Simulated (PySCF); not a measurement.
Gas-phase reaction: 3 InBr + 6 H → 2 InH3 + InBr3

Computed with PySCF (xtb for GFN2) and rigid-rotor harmonic-oscillator thermochemistry at 1 bar. † marks an energy on the PBE0/def2-TZVP geometry and frequencies; other levels use their own. CCSD(T) freezes the core. Open shells (unrestricted): H (multiplicity 2); the rest are closed-shell singlets. GFN2 has no spin-polarisation term. In: scalar-relativistic def2 core potential, no spin-orbit coupling. Br: all electrons, no relativistic terms. InH3: computed as isolated molecules; such fragments, hydroxides, amides, oligomers or adducts are transient or little studied in the gas. CCSD(T) isn't extrapolated to the basis-set limit; its ΔH°(298 K) is -1017.9 kJ in def2-SVP and -1064.3 kJ in def2-TZVPP. The harmonic model lacks anharmonicity and excited electronic states, which grow with temperature; levels with a mode under 35 cm⁻¹ are left out. Soft modes under 120 cm⁻¹ make the harmonic entropy rough for InBr3.

```csv
level,"ΔE electronic, kJ","ΔH°(298 K), kJ","ΔS°(298 K), J/K","ΔG°(1200 K), kJ"
CCSD(T)/def2-SVP†,-1082,-1018,-635,-225
GFN2-xTB,-1133,-1080,-624,-303
M06-2X/def2-TZVP†,-1086,-1022,-635,-229
PBE0/def2-QZVP†,-1078,-1014,-635,-220
r2SCAN/def2-TZVP†,-1113,-1049,-635,-256
ωB97M-V/def2-TZVP†,-1147,-1083,-635,-289
```
ΔH° is lowest at ωB97M-V/def2-TZVP† and highest at PBE0/def2-QZVP†. No reference value is set beside these.
